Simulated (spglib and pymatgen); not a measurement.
Space group R-3m, hexagonal axes (No. 166); a = 8.6203 Å, b = 8.6203 Å, c = 12.5435 Å, α = 90.00°, β = 90.00°, γ = 120.00°

```csv
atom,site,symmetry,x,y,z
Dy,6c,3m,0.0000,0.0000,0.3417
Fe,9d,.2/m,0.5000,0.5000,0.5000
Fe,18f,.2,0.0000,0.2830,0.0000
Fe,18h,.m,0.5039,0.0077,0.1520
Fe,6c,3m,0.0000,0.0000,0.0959
C,9e,.2/m,0.0000,0.5000,0.0000
```

Question: Do the factor-group analysis of the Γ-point phonons.

Answer: Point group -3m, 22 atoms in the primitive cell, 66 modes. Γ = 5A1g + 3A2g + 8Eg + 4A1u + 10A2u + 14Eu. Acoustic: A2u + Eu. IR active: 9A2u + 13Eu. Raman active: 5A1g + 8Eg. Silent: 3A2g + 4A1u. (Labels as in phonopy's character tables, standard setting.)

Coordinates from mp-1190738 of the Materials Project (computed, not measured). Analysis: spglib and pymatgen, 0.01 Å.
